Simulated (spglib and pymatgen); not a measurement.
Given:

```
CELL_PARAMETERS angstrom
     20.80357     0.00000     0.00000
      0.00000     4.07474     0.00000
      0.00000     0.00000     4.11873
ATOMIC_POSITIONS crystal
  Nd 0.11757 0.25000 0.22624
  Nd 0.88243 0.75000 0.77376
  Nd 0.38243 0.75000 0.72624
  Nd 0.61757 0.25000 0.27376
  As 0.00215 0.25000 0.69700
  As 0.99785 0.75000 0.30300
  As 0.49785 0.75000 0.19700
  As 0.50215 0.25000 0.80300
  As 0.16047 0.75000 0.72622
  As 0.83953 0.25000 0.27378
  As 0.33953 0.25000 0.22622
  As 0.66047 0.75000 0.77378
  Au 0.25028 0.75000 0.22230
  Au 0.74972 0.25000 0.77770
  Au 0.24972 0.25000 0.72230
  Au 0.75028 0.75000 0.27770
```

Question: Find the space group, the conventional cell and the occupied Wyckoff positions.

Answer: Orthorhombic, point group mmm, Pearson symbol oP16; the primitive cell holds 16 atoms. Sites, in one of the equivalent choices of origin:

Space group Pnma (No. 62); a = 20.8036 Å, b = 4.0747 Å, c = 4.1187 Å, α = β = γ = 90.00°

```csv
atom,site,symmetry,x,y,z
Nd,4c,.m.,0.1176,0.2500,0.2262
As,4c,.m.,0.0021,0.2500,0.6970
As,4c,.m.,0.3395,0.2500,0.2262
Au,4c,.m.,0.2497,0.2500,0.7223
```

Structure: Materials Project mp-1186304, relaxed with DFT. Worked out with spglib and pymatgen to 0.01 Å.
